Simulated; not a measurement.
# H-SnSn-H chair monolayer in a perpendicular field, part 2 of 2

What dipole does a perpendicular field induce in the H-SnSn-H chair monolayer, and does the gap follow? A positive field points along +c.

Plane-wave DFT, PBE-D3(BJ), built-in PAW (set soft_1); PAW set soft_1.

So far. Step 2 (Relaxation): The lattice constant a goes from 4.587 to 4.679 Å.

## (3) Single point, field 0

A sawtooth potential applies the field, turning back in the middle of the vacuum. With the dipole correction the typed value is the field outside the slab. The induced dipole is small, so the SCF threshold is tight.

The cell differs from the one that the last finished run ended in (c 39.627 → 22.305 Å).

Contents of input.yaml:

```yaml
crystal:
  lattice:
    - [4.6794007422, 0.0, 0.0]
    - [-2.3397003711, 4.0524799172, 0.0]
    - [0.0, 0.0, 22.3049229905]
  atoms:
    - { symbol: H, position: [0.6666666667, 0.3333333333, 0.4034983669] }
    - { symbol: Sn, position: [0.6666666667, 0.3333333333, 0.4813078808] }
    - { symbol: Sn, position: [0.3333333333, 0.6666666667, 0.5186921192] }
    - { symbol: H, position: [0.3333333333, 0.6666666667, 0.5965016331] }
kpoints:
  mp_grid: { grid: [12, 12, 1] }
  band_path:
    path: [[0, 0, 0], [0.5, 0, 0], [0.33333333, 0.33333333, 0], [0, 0, 0]]
    npoints: 16
hamiltonian:
  xc: pbe
  dispersion: d3bj
  pseudopotentials: { kind: paw, paw: { folder: soft_1 } }
scf:
  occupations: { method: fermi_dirac, width: 0.02585 }
  convergence: { dr2_threshold: 1.0e-10 }
efield:
  axis: 3
  dipole_correction: true
  ramp_position: 0.97
  ramp_width: 0.06
  amplitude: 0
output:
  dos: { projected: true, e_range: [-6, 5] }
  write_potential: true
  write_density: true
  volumetric_format: npy
  elf: true
```

Command:

```console
> dft run input.yaml --threads 2 --pin off --max-ram 3072MiB --backend cpu --events-out ev --progress --plain --runs-dir out
```

Numbers of over 12 decimals in the logs are rounded to 6 here.

The program printed:

```text
[...]
Crystal: 4 atoms, lattice volume = 422.972 Å³
Basis set: ecut = 420 eV, 8313 PW (Γ)
Bands: 19, of which v1, the nominal top of the filled ones, is band 15 counted from 1 (14 counted from 0)
Symmetry: 6 space group operations
k-points: 19 of 144 (time reversal used)
[...]
SCF iter   1: F=—  HF=-12080.407695 eV  |F-HF|=—  |Δ(HF+E_count)|=         —  Δρ=2.12e-2  dr2=1.92e0  ethr=3.10e-3  p=0.000 e·Å  D=2.46e-14 V/Å  ΔV_dip=-0.00 eV  dr2_dipole=3.09e-9  V_vac-E_F(+/−)=5.53/5.53 eV  ⟨swp⟩=8.1  Hψ=2236  notcnv=0
efield: sawtooth ramp at fractional position 0.9700 (set: `efield.ramp_position`, or a place that a band, a saddle search or an elastic batch's reference lends), width 0.0600; the density the first Hamiltonian is built on has a dipole p = 0.000 e·Å; the dipole correction subtracts the counter field D = 2.46e-14 V/Å, which shifts the + side's vacuum level by -0.00 eV against the − side's; the planar-averaged density in the ramp window peaks in size at 1.2e-6 e/Å³
[...]
SCF iter   2: F=—  HF=-12079.897880 eV  |F-HF|=—  |Δ(HF+E_count)|=   5.10e-1  Δρ=7.53e-3  dr2=2.70e-1  ethr=3.10e-3  p=0.000 e·Å  D=1.75e-5 V/Å  ΔV_dip=-0.00 eV  dr2_dipole=1.12e-8  V_vac-E_F(+/−)=5.47/5.47 eV  ⟨swp⟩=3.0  Hψ=702  notcnv=0
[...]
SCF iter  10: F=-12079.834216 eV  HF=-12079.834216 eV  |F-HF|=1.13e-10  |Δ(HF+E_count)|=   1.54e-9  Δρ=1.42e-7  dr2=6.98e-11  ethr=1.00e-12  p=-0.000 e·Å  D=-3.94e-8 V/Å  ΔV_dip=0.00 eV  dr2_dipole=1.22e-13  V_vac-E_F(+/−)=4.69/4.69 eV  ⟨swp⟩=5.8  Hψ=1259  notcnv=0
SCF 1 converged in 10 iterations: F = -12079.834216 eV  dr2 = 6.98e-11
[...]
NSCF: frozen V_eff on 49 k-points
efield: sawtooth ramp at fractional position 0.9700 (kept from the solve that this one continues, or follows in the run), width 0.0600; the density the first Hamiltonian is built on has a dipole p = -0.000 e·Å; the dipole correction subtracts the counter field D = -3.94e-8 V/Å, which shifts the + side's vacuum level by +0.00 eV against the − side's; the planar-averaged density in the ramp window peaks in size at 1.4e-6 e/Å³
[...]
SCF converged after 10 iterations
Free energy (F): -12079.834216 eV
[...]
Internal energy: -12079.834216 eV  (E = F + TS)
E sigma→0 (E₀):  -12079.834216 eV
Entropy (-TS):   -0.000001 eV (-0.000 meV/atom)
Fermi energy:    -2.606551 eV
Dipole field:    D = -0.000000 V/Å  (p = -0.000001 e·Å, saw-weighted, corrected)
Work function:   Φ+ = 4.6896 eV   Φ− = 4.6897 eV
Levels:          The Fermi level and band energies are counted from a zero that moves with the ramp; work functions are not
[...]
--- Band table (eV; the first three rows and the last of 19) ---
  k-point 0: bands = [... 11 lower, -8.2029, -5.0707, -2.8752, -2.8752, -2.3565, 0.5690, 0.5690, 0.6548]
  k-point 1: bands = [... 11 lower, -8.2218, -5.0808, -3.6637, -2.9987, -1.6056, 0.4795, 0.6883, 0.7790]
  k-point 2: bands = [... 11 lower, -8.2991, -5.1163, -4.5479, -3.2852, -1.0406, 0.6158, 0.7980, 1.3040]
  k-point 18: bands = [... 11 lower, -10.0828, -5.5046, -5.5046, -5.3439, 0.9884, 0.9884, 1.1151, 2.5389]
```

The job ended after 11 s (2 threads of Intel Xeon Platinum 8375C at 2.90GHz (Ice Lake), shared host; peak memory 0.82 GiB).

The column dr2 measures how far the density is from self-consistency, as an energy; F and HF (Harris–Foulkes) agree once it is small.

Numbers from this step:

```
dipole along the normal            : -8.46e-7 e·Å
gap along the path                 : 0.5187 eV
smallest direct gap along the path : 0.5187 eV
ionisation energy, upper face      : 4.958 eV
electron affinity, upper face      : 4.440 eV
gap, the smaller of path and mesh  : 0.5187 eV
```

Running mean over a fixed 2.5 Å (it still follows the layers) of the planar mean; the ramp of the sawtooth is left out. Table of electron's electrostatic potential energy less the Fermi level by z:

z (Å), electron's electrostatic potential energy less the Fermi level (eV) and a bar from the least value:
```
      3.0       4.69 ##############################
      3.5       4.69 ##############################
      4.0       4.69 ##############################
      4.5       4.69 ##############################
      5.0       4.69 ##############################
      5.5       4.69 ##############################
      6.0       4.69 ##############################
      6.5       4.68 ##############################
      7.0       4.66 ##############################
      7.5       4.54 #############################
      8.0       4.21 ############################
      8.5       3.80 ###########################
      9.0       2.70 #######################
      9.5       1.08 #################
     10.0      -1.08 ##########
     10.5      -2.75 ####
     11.0      -3.82 
     11.5      -3.48 #
     12.0      -2.20 ######
     12.5      -0.21 #############
     13.0       1.76 ####################
     13.5       3.23 #########################
     14.0       4.00 ############################
     14.5       4.35 #############################
     15.0       4.61 ##############################
     15.5       4.67 ##############################
     16.0       4.69 ##############################
     16.5       4.69 ##############################
     17.0       4.69 ##############################
     17.5       4.69 ##############################
     18.0       4.69 ##############################
     18.5       4.69 ##############################
     19.0       4.69 ##############################
```

The density of states has structure finer than the step of the table below, so its rows give means over 0.25 eV, whole bins alone (the curve runs from -6 to 2.24 eV). Peaks (eV: height): -5.610: 3.18, -3.240: 4.63, -3.020: 8.38, -2.720: 10.1, -2.500: 6.16, 1.610: 2.15.

Density of states against energy, zero at the Fermi level of the run, which the smearing sets inside the gap; means over each step:

energy (eV), density of states (states/eV a cell) and a bar:
```
    -5.75        1.5 #######
    -5.50        0.3 #
    -5.25        0.0 
    -5.00        0.0 
    -4.75        0.0 
    -4.50        0.0 
    -4.25        0.0 
    -4.00        0.0 
    -3.75        0.0 
    -3.50        0.0 
    -3.25        2.0 ##########
    -3.00        3.5 #################
    -2.75        6.2 ##############################
    -2.50        4.1 ####################
    -2.25        1.2 ######
    -2.00        1.2 ######
    -1.75        1.4 #######
    -1.50        1.8 #########
    -1.25        1.1 #####
    -1.00        0.8 ####
    -0.75        0.6 ###
    -0.50        0.5 ##
    -0.25        0.1 #
     0.00        0.0 
     0.25        0.0 
     0.50        0.0 
     0.75        0.1 
     1.00        0.1 #
     1.25        0.2 #
     1.50        1.4 #######
     1.75        1.8 #########
     2.00        0.9 #####
```

Projected DOS per atom over height of the atomic layer and energy from the Fermi level. Layers: H Sn Sn H from below.

Values in states/eV, 22 rows by 4 columns, each cell a mean:
```
0.01 0.41 0.41 0.01
0.01 0.84 0.84 0.01
0.00 0.28 0.28 0.00
0.00 0.06 0.06 0.00
0.00 0.02 0.02 0.00
0.00 0.00 0.00 0.00
0.00 0.03 0.03 0.00
0.00 0.26 0.26 0.00
0.00 0.37 0.37 0.00
0.00 0.62 0.62 0.00
0.01 0.77 0.77 0.01
0.03 0.58 0.58 0.03
0.51 0.92 0.92 0.51
0.95 1.48 1.48 0.95
0.37 0.97 0.97 0.37
0.00 0.00 0.00 0.00
0.00 0.00 0.00 0.00
0.00 0.00 0.00 0.00
0.00 0.00 0.00 0.00
0.00 0.00 0.00 0.00
0.04 0.06 0.06 0.04
0.23 0.42 0.42 0.23
```
Columns: height of the atomic layer (Å) from 9 to 13.3 (not evenly spaced); rows upwards: energy from the Fermi level (eV) from -5.96 to 2.23.

Electronic bands along the path, in eV, zero at the Fermi level of the run, which the smearing sets inside the gap:

| point | band 12 | band 13 | band 14 | band 15 | band 16 | band 17 | band 18 | band 19 |
| --- | --- | --- | --- | --- | --- | --- | --- | --- |
| Γ | -5.60 | -2.46 | -0.27 | -0.27 | 0.25 | 3.18 | 3.18 | 3.26 |
| halfway | -5.88 | -2.68 | -2.51 | -0.99 | 1.58 | 3.41 | 3.75 | 4.54 |
| M | -6.87 | -3.26 | -2.72 | -1.49 | 1.35 | 3.20 | 3.80 | 5.32 |
| halfway | -7.00 | -3.16 | -2.77 | -2.18 | 2.58 | 3.33 | 3.93 | 4.39 |
| K | -7.48 | -2.90 | -2.90 | -2.74 | 3.59 | 3.59 | 3.72 | 5.15 |
| halfway | -6.01 | -2.75 | -2.62 | -1.49 | 2.58 | 3.10 | 3.50 | 4.52 |
| Γ | -5.60 | -2.46 | -0.27 | -0.27 | 0.25 | 3.18 | 3.18 | 3.26 |

The electronic bands as a text plot (rows in eV, shown from -8.3 to 3.3 only):

```
    3.0 |+++++++          ++++++++  ++          +++++++++++++++++
    2.5 |                         ++                +++
    2.1 |                        +                     +++
    1.6 |    ++++++++++++++++++++                         ++
    1.1 |   +                                               +++
    0.6 | ++                                                   +
    0.1 |+                                                      +
   -0.3 |******                                             *****
   -0.8 |  *   *****                                   ***** **
   -1.3 |   ***     ***********                     ***     *
   -1.8 |      *               ***               ***      **
   -2.3 |****** ***               ****       ****      **********
   -2.7 |      *******************************************
   -3.2 |            ******************      ****
   -3.7 |
   -4.2 |
   -4.7 |
   -5.1 |
   -5.6 |**********                                    **********
   -6.1 |          *****                         ******
   -6.6 |               ****                   **
   -7.1 |                   ***********   *****
   -7.5 |                             ******
   -8.0 |                   **********      ****
         Γ                   M           K                      Γ
```

Valence density in the ca plane at fractional y = 0.333, with atoms of H and Sn within 0.2 Å of it. It is the smooth field of the valence electrons, not physical close to the nuclei.

Ten steps, logarithmic in the rise over the least value, from '0' (0 e/Å³) to '9' (10 e/Å³), each cell a mean:
```
00000000000000000000001122221000000000000000
00000000000000000001122344321000000000000000
00000000000000000013334688632100000000000000
00000000000000000024545899842100000000000000
00000000000000000024444799742100000000000000
00000000000000000012223566531000000000000000
00000000000000000000111233321000000000000000
00000000000000000000000122211000000000000000
00000000000000000000000011211100000000000000
00000000000000000000000011111100000000000000
00000000000000000000000011111100000000000000
00000000000000000000000112211000000000000000
```
Columns run along c (16.0 Å, from fractional 0.08 to 0.80 of the cell), rows up along a (4.7 Å). Atoms in or near the plane, at fractional coordinates: H at (0.40, 0.67), Sn at (0.48, 0.67).

Electrostatic potential energy in the ca plane at fractional y = 0.333, with atoms of H and Sn within 0.2 Å of it. With pseudopotentials it is smooth inside the atoms' cores, unlike the true potential.

Ten even steps from '0' (-21 eV) to '9' (2 eV), each cell a mean:
```
99999999999999999999998766788999999999999999
99999999999999999999986200268999999999999999
99999999999999999996562022027899999999999999
99999999999999999971030299216899999999999999
99999999999999999983151177016899999999999999
99999999999999999998874000047999999999999999
99999999999999999999987533578999999999999999
99999999999999999999998877788999999999999999
99999999999999999999999988878899999999999999
99999999999999999999999988777899999999999999
99999999999999999999999988777899999999999999
99999999999999999999999888888899999999999999
```
Columns run along c (16.0 Å, from fractional 0.08 to 0.80 of the cell; values clipped at the 3rd and 97th percentile), rows up along a (4.7 Å). Atoms in or near the plane, at fractional coordinates: H at (0.40, 0.67), Sn at (0.48, 0.67).

ELF in the ca plane at fractional y = 0.333, with atoms of H and Sn within 0.2 Å of it. It is the smooth field of the valence electrons, not physical close to the nuclei.

Values in units of 1e-1, 7 rows by 16 columns, each cell a mean:
```
 0.0  0.0  0.0  0.0  0.2  3.4  7.7  6.0  3.3  4.5  3.7  0.5  0.3  0.0  0.0  0.0
 0.0  0.0  0.0  0.0  1.0  7.8  9.9  9.3  2.1  1.7  3.6  0.4  0.0  0.0  0.0  0.0
 0.0  0.0  0.0  0.0  1.3  8.3 10.0  9.5  1.7  1.1  3.6  0.4  0.0  0.0  0.0  0.0
 0.0  0.0  0.0  0.0  0.4  5.5  9.3  8.0  3.0  3.4  3.7  0.4  0.1  0.0  0.0  0.0
 0.0  0.0  0.0  0.0  0.0  0.6  2.6  1.9  3.2  5.6  3.3  1.4  1.6  0.3  0.0  0.0
 0.0  0.0  0.0  0.0  0.0  0.0  0.0  0.2  2.2  4.3  2.9  3.7  5.3  1.2  0.0  0.0
 0.0  0.0  0.0  0.0  0.0  0.1  0.5  0.6  2.8  5.2  3.1  2.4  3.2  0.6  0.0  0.0
```
Columns run along c (16.0 Å, from fractional 0.08 to 0.80 of the cell), rows up along a (4.7 Å). Atoms in or near the plane, at fractional coordinates: H at (0.40, 0.67), Sn at (0.48, 0.67).

The gap is 0.52 eV, with the valence edge 4.96 eV and the conduction edge 4.44 eV under the upper vacuum level.

## (4) Atoms held, field 0.1 V/Å

input.yaml: that of step 3 with these lines changed.

```diff
@@ -25,7 +25,6 @@
   dipole_correction: true
-  ramp_position: 0.97
-  ramp_width: 0.06
-  amplitude: 0
+  ramp_position: 0.9328
+  ramp_width: 0.1345
+  amplitude: 0.1
 output:
-  dos: { projected: true, e_range: [-6, 5] }
   write_potential: true
@@ -33,2 +32 @@
   volumetric_format: npy
-  elf: true
```

The program printed:

```text
[...]
Crystal: 4 atoms, lattice volume = 422.972 Å³
Basis set: ecut = 420 eV, 8313 PW (Γ)
Bands: 19, of which v1, the nominal top of the filled ones, is band 15 counted from 1 (14 counted from 0)
Symmetry: 6 space group operations
k-points: 19 of 144 (time reversal used)
[...]
--- Band table (eV; the first three rows and the last of 19) ---
  k-point 0: bands = [... 11 lower, -8.2037, -5.0713, -2.8759, -2.8759, -2.3573, 0.5683, 0.5683, 0.6400]
  k-point 1: bands = [... 11 lower, -8.2226, -5.0815, -3.6643, -2.9993, -1.6064, 0.4763, 0.6778, 0.7783]
  k-point 2: bands = [... 11 lower, -8.2999, -5.1171, -4.5484, -3.2859, -1.0414, 0.6086, 0.7946, 1.3033]
  k-point 18: bands = [... 11 lower, -10.0741, -5.5240, -5.4866, -5.3446, 0.9825, 0.9909, 1.1133, 2.5344]
[key lines of the parts left out:]
SCF converged after 11 iterations
Free energy (F): -12079.836341 eV
Fermi energy:    -2.607288 eV
Dipole field:    D = 0.018178 V/Å  (p = 0.042491 e·Å, saw-weighted, corrected)
```

Run time: 11 s. Hardware: 2 threads; peak memory 0.73 GiB; 22 s of CPU time.

The dipole is 0.0425 e·Å, and the gap 0.519 eV.

## (5) Single point, field -0.1 V/Å

input.yaml: that of step 4 with these lines changed.

```diff
@@ -27,3 +27,3 @@
   ramp_width: 0.1345
-  amplitude: 0.1
+  amplitude: -0.1
 output:
```

The program printed:

```text
[...]
Crystal: 4 atoms, lattice volume = 422.972 Å³
Basis set: ecut = 420 eV, 8313 PW (Γ)
Bands: 19, of which v1, the nominal top of the filled ones, is band 15 counted from 1 (14 counted from 0)
Symmetry: 6 space group operations
k-points: 19 of 144 (time reversal used)
[...]
--- Band table (eV; the first three rows and the last of 19) ---
  k-point 0: bands = [... 11 lower, -8.2035, -5.0711, -2.8757, -2.8757, -2.3571, 0.5685, 0.5685, 0.6402]
  k-point 1: bands = [... 11 lower, -8.2224, -5.0813, -3.6641, -2.9992, -1.6062, 0.4765, 0.6780, 0.7785]
  k-point 2: bands = [... 11 lower, -8.2997, -5.1169, -4.5482, -3.2857, -1.0412, 0.6088, 0.7948, 1.3035]
  k-point 18: bands = [... 11 lower, -10.0739, -5.5238, -5.4865, -5.3444, 0.9827, 0.9911, 1.1135, 2.5346]
[key lines of the parts left out:]
SCF converged after 11 iterations
Free energy (F): -12079.836341 eV
Fermi energy:    -2.607104 eV
Dipole field:    D = -0.018178 V/Å  (p = -0.042491 e·Å, saw-weighted, corrected)
```

Run time: 11 s. Hardware: 2 threads; peak memory 0.74 GiB.

The dipole is -0.0425 e·Å, and the gap 0.519 eV.

## (6) Response, atoms held

This step: plane-wave DFT, PBE-D3(BJ), built-in PAW (set soft_1); response to a field along the normal, atoms held; PAW set soft_1.

The dipoles give the slope, and the difference of two potentials shows where the field is screened.

This step gave:

```yaml
equivalent_conductor_thickness_p_eps_0ae: 4.055 Å
distance_between_the_outer_atoms: 4.305 Å
```

Dipole of the cell against applied field:

| applied field (V/Å) | dipole of the cell (e·Å) |
| --- | --- |
| -0.1000 | -0.0425 |
| 0.0000 | -8.5e-7 |
| 0.1000 | 0.0425 |

Local field over the applied field, running mean. From the potentials at -0.1 and 0.1 V/Å; running mean over 2.5 Å. Table of local field over applied field by z:

z (Å), local field over applied field and a bar from the least value:
```
      4.5      1.000 ##############################
      5.0      1.000 ##############################
      5.5      0.999 ##############################
      6.0      0.996 ##############################
      6.5      0.987 ##############################
      7.0      0.964 #############################
      7.5      0.908 ###########################
      8.0      0.806 #######################
      8.5      0.678 ###################
      9.0      0.541 ##############
      9.5      0.387 #########
     10.0      0.242 ####
     10.5      0.148 #
     11.0      0.116 
     11.5      0.123 
     12.0      0.177 ##
     12.5      0.294 ######
     13.0      0.449 ###########
     13.5      0.596 ################
     14.0      0.729 #####################
     14.5      0.851 #########################
     15.0      0.935 ############################
     15.5      0.976 #############################
     16.0      0.992 ##############################
     16.5      0.997 ##############################
     17.0      0.999 ##############################
     17.5      1.000 ##############################
     18.0      1.000 ##############################
```

Electrons, planar mean, per unit field. Induced electron density against z:

z (Å), induced electron density (e/Å³ per V/Å) and a bar from the least value:
```
      4.5    0.00000 ################
      5.0    0.00000 ################
      5.5    0.00000 ################
      6.0    0.00002 ################
      6.5    0.00005 ################
      7.0    0.00017 #################
      7.5    0.00048 ###################
      8.0    0.00121 #######################
      8.5    0.00242 #############################
      9.0    0.00253 ##############################
      9.5    0.00063 ###################
     10.0    0.00115 ######################
     10.5    0.00220 ############################
     11.0    0.00044 ##################
     11.5   -0.00121 #########
     12.0   -0.00219 ####
     12.5   -0.00055 #############
     13.0   -0.00125 #########
     13.5   -0.00285 
     14.0   -0.00193 #####
     14.5   -0.00086 ###########
     15.0   -0.00032 ##############
     15.5   -0.00011 ###############
     16.0   -0.00003 ################
     16.5   -0.00001 ################
     17.0    0.00000 ################
     17.5    0.00000 ################
     18.0    0.00000 ################
```

The smaller of the gaps on the path and on the k-mesh, counted as 0 under 0.03 eV. The gap stays at 0.519 eV for applied field from -0.1 to 0.1 V/Å.

By hand: between -0.1 and 0.1 V/Å the dipole changes by 0.08498 e·Å, a slope of 0.4249 e·Å²/V. A perfect conductor of thickness t has p = ε₀AEt, so t = 180.95 × 0.4249 / 18.963 = 4.05 Å (e/ε₀ = 180.95 V·Å, A in Å²).

The induced dipole is that of a conductor 4.05 Å thick.

## (7) Outcome

| Item | Value |
| --- | --- |
| gap without field | 0.519 eV |
| ionisation energy, upper face | 4.96 eV |
| electron affinity, upper face | 4.44 eV |
| equivalent conductor thickness, atoms held | 4.05 Å |

**Reading.** The induced dipole equals that of a perfect conductor 4.05 Å thick, while the outer atoms lie 4.30 Å apart; an out-of-plane ε follows only once a thickness t is chosen, by 1 − 1/ε = 4.05 Å / t. The gap stays within 0.01 eV of 0.52 eV over the fields run, up to 0.1 V/Å in size. Semilocal functionals give gaps that are too small, and excitons are not included. Spin-orbit coupling is left out, which matters for the bands of elements this heavy.

[Logs are printed without paths, hosts, clocks, repeated set-up lines and the standing remarks that a program may print on its own settings, such as how far it seeks lower states.]

[Hosts, paths, dates, database ids (printed as entryN), source tags and the programs' standing remarks are cut or masked in the printed files.]

[Maps of the electrostatic potential energy from the program leave out the sawtooth potential of an applied field or a dipole correction, so their vacuum need not be flat; planar profiles and work functions include it.]

[The density of states shown here was stored with 400 of the rows of the run's finer table, so its peaks can read low, often by over a quarter, or be missed, and its means over a window can be off by a tenth or more.]
